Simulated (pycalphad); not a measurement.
Source of the numbers: pycalphad with the COST 507 light-alloy database (1999); pressure 1 atm. These are 1990s assessments: newer ones move some temperatures and phases. Phase fractions are per mole of atoms. Kinetics are ignored, which matters at the lower temperatures.

Task: Give the equilibrium state of Cu-64.5Y (at.%) at 500 K.

Result: 
```
T = 500.00 K, P = 101325 Pa, N = 1 mol of atoms
G = -36808 J/mol, H = -10484 J/mol, S = 52.65 J/(mol K)  (SER reference)
chemical potentials (J/mol): Cu -60551, Y -23741
phase             fraction      x(Cu)       x(Y)
CUY                 0.7100     0.5000     0.5000
HCP_A3              0.2900   2.25e-10     1.0000
```

Database names, with the compositions (at.%) that they take in these runs: CUY: Cu 50 Y 50. HCP_A3 is hcp.
